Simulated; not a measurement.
Dissociation curve of NH (cation, charge +1), lowest doublet found (which spin is the ground state isn't settled by this scan).

Levels: CASSCF(5,5)/aug-cc-pVTZ.

The active space was taken from AVAS on the full valence shells. The lowest solution found at each distance is kept, so the active orbitals can change their character along the curve. Natural occupation numbers of the active orbitals:

```
R / Å               occupations
-----  ------------------------
0.74   1.99 1.93 1.00 0.07 0.01
0.79   1.99 1.93 1.00 0.07 0.01
0.85   1.99 1.93 1.00 0.07 0.01
0.89   1.99 1.93 1.00 0.07 0.01
0.93   1.99 1.93 1.00 0.07 0.01
0.97   1.98 1.93 1.00 0.06 0.02
1.00   1.98 1.93 1.00 0.06 0.02
1.02   1.98 1.93 1.00 0.06 0.02
1.06   1.98 1.93 1.00 0.06 0.02
1.10   1.98 1.93 1.00 0.06 0.03
1.15   1.97 1.93 1.00 0.06 0.03
1.20   1.97 1.93 1.00 0.06 0.04
1.28   1.97 1.93 1.00 0.06 0.05
1.37   1.96 1.92 1.00 0.06 0.06
1.49   1.96 1.90 1.00 0.08 0.06
1.62   1.96 1.88 1.00 0.11 0.05
1.82   1.96 1.82 1.00 0.17 0.05
2.03   1.96 1.73 1.00 0.26 0.05
```
